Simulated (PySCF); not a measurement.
Homolysis of single bonds, series Al CH3-NH2. All species are isolated molecules in the gas phase. Strings in code marks are SMILES.

Calculation: TPSSh-D3(BJ)/def2-TZVP // B3LYP-D3(BJ)/def2-TZVP (PySCF). 

```
species                                   dipole moment (D)
----------------------------------------  -----------------
whole molecule (`[CH3][Al]([CH3])[CH3]`)               0.00
radical fragment (`[CH3]`)                             0.00
radical fragment (`[CH3][Al][CH3]`)                    0.38
whole molecule (`[NH2][Al]([CH3])[CH3]`)               0.71
radical fragment (`[Al]([NH2])[CH3]`)                  0.88
radical fragment (`[NH2]`)                             1.92
whole molecule (`[NH2][Al]([CH3])[NH2]`)               0.66
radical fragment (`[NH2][Al][NH2]`)                    0.87
whole molecule (`[NH2][Al]([NH2])[NH2]`)               0.00
```
